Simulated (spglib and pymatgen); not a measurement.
Film: FeP, Pnma (No. 62), a = 5.1527 Å, b = 3.0491 Å, c = 5.7655 Å, α = β = γ = 90.00°.

Substrate: AlN, P6₃mc (No. 186), a = b = 3.1286 Å, c = 5.0170 Å, α = β = 90.00°, γ = 120.00°; face (001).

Q: Find a small coincidence cell for low-index faces of FeP on AlN (001), and its misfit.

A: This is not unique; one that fits is lattice matching after Zur and McGill, cells up to 250 Å², about 3 % in length and 1 % in angle, strain as put on the film; geometry alone, chemistry at the interface ignored.

```csv
film face,film meshes,substrate meshes,area (Å²),side 1 (Å),side 2 (Å),angle (°),strain 1 (%),strain 2 (%)
(100),11,24,203.4,3.13,65.03,90.0,+2.6,+2.5
(010),none,–,–,–,–,–,–,–
(001),13,24,203.4,3.13,65.03,90.0,+2.6,-2.9
(110),6,25,211.9,8.28,25.61,88.7,-0.4,+2.7
```

AlN: Coordinates from mp-661 of the Materials Project (computed, not measured).

The structure is the DFT-relaxed one (GGA, GGA+U or r2SCAN) of Materials Project entry mp-1005. (spglib and pymatgen; tolerance 0.01 Å.)
